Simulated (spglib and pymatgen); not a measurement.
**AsSe in P2₁/c**

Space group P2₁/c (No. 14); a = 6.919 Å, b = 14.385 Å, c = 10.245 Å, α = 90.00°, β = 113.20°, γ = 90.00°

```
atom  site  symmetry       x       y       z
----  ----  --------  ------  ------  ------
As      4e         1  0.3573  0.0100  0.1192
As      4e         1  0.4580  0.3574  0.0751
As      4e         1  0.1379  0.8737  0.3248
As      4e         1  0.3178  0.8366  0.0436
Se      4e         1  0.3583  0.4991  0.1536
Se      4e         1  0.0950  0.0230  0.2150
Se      4e         1  0.4158  0.2656  0.2560
Se      4e         1  0.0379  0.7889  0.1078
```

Problem. Decompose the zone-centre vibrations into irreducible representations and say which are IR or Raman active.

Solution. Point group 2/m, 32 atoms in the primitive cell, 96 modes. Γ = 24Ag + 24Bg + 24Au + 24Bu. Acoustic: Au + 2Bu. IR active: 23Au + 22Bu. Raman active: 24Ag + 24Bg. Silent: none. (Labels as in phonopy's character tables, standard setting.)

Coordinates from mp-542570 of the Materials Project (computed, not measured). (spglib and pymatgen; tolerance 0.01 Å.)
